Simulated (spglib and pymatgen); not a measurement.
Simulated powder pattern, Fe Kα, λ = 1.93735 Å (kinematic, ideal powder, no thermal factors, no anomalous dispersion; the 14 strongest lines at most, above 1 %, up to 2θ = 90°):

```json
[
 {"2θ (°)": "29.21", "I/Imax (%)": "14"},
 {"2θ (°)": "31.80", "I/Imax (%)": "11"},
 {"2θ (°)": "40.51", "I/Imax (%)": "100"},
 {"2θ (°)": "41.38", "I/Imax (%)": "65"},
 {"2θ (°)": "46.75", "I/Imax (%)": "8.5"},
 {"2θ (°)": "53.11", "I/Imax (%)": "26"},
 {"2θ (°)": "57.29", "I/Imax (%)": "11"},
 {"2θ (°)": "59.95", "I/Imax (%)": "36"},
 {"2θ (°)": "69.66", "I/Imax (%)": "7.8"},
 {"2θ (°)": "73.10", "I/Imax (%)": "11"},
 {"2θ (°)": "74.87", "I/Imax (%)": "36"},
 {"2θ (°)": "81.37", "I/Imax (%)": "6.3"},
 {"2θ (°)": "87.64", "I/Imax (%)": "13"},
 {"2θ (°)": "89.92", "I/Imax (%)": "12"}
]
```

Task: Pick the candidate that matches the pattern.
A. LaYO3, Pnma (No. 62), a = 6.1236 Å, b = 8.6109 Å, c = 5.9159 Å, α = β = γ = 90.00°
B. La4Co3O10, I4/mmm (No. 139), a = b = 3.8774 Å, c = 28.2907 Å, α = β = γ = 90.00°
C. La6WO12, R-3, hexagonal axes (No. 148), a = b = 10.2974 Å, c = 9.9241 Å, α = β = 90.00°, γ = 120.00°
D. Sr2Co2O5, P1 (No. 1), a = 5.4302 Å, b = 5.5598 Å, c = 8.9435 Å, α = 107.50°, β = 107.21°, γ = 91.47°

Result: B, La4Co3O10, I4/mmm (No. 139), a = b = 3.8774 Å, c = 28.2907 Å, α = β = γ = 90.00°

Other candidates: LaYO3, DFT-relaxed, Materials Project mp-10429; La6WO12, DFT-relaxed, Materials Project mp-755135; Sr2Co2O5, DFT-relaxed, Materials Project mp-556076.

Structure: Materials Project mp-19196, relaxed with DFT. By spglib and pymatgen, symprec 0.01 Å.
